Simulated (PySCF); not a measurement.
Gas-phase reaction: CH3CN + 2 H2 ⇌ (CH3)2NH

Energies from PySCF, thermal terms from the rigid-rotor harmonic-oscillator model, ideal gas at 1 bar. † marks an energy on the PBE0/def2-TZVP geometry and frequencies; other levels use their own. CCSD(T) freezes the core. 6-31G* has spherical d functions here. All species are closed-shell singlets. CCSD(T) isn't extrapolated to the basis-set limit.

CCSD(T)/def2-TZVPP† gives ΔH°(298 K) = -88 kJ.

Problem. What do r2SCAN/def2-TZVP†, PBE0/def2-SVP†, HF/6-31G* give?

Solution. r2SCAN/def2-TZVP†: -103 kJ; PBE0/def2-SVP†: -149 kJ; HF/6-31G*: -90 kJ. For scale, ΔH°(298 K) is -88 kJ at this level, -100 kJ at ωB97M-V/def2-TZVP†, and runs from -203 to -50 kJ over the 20 levels computed.
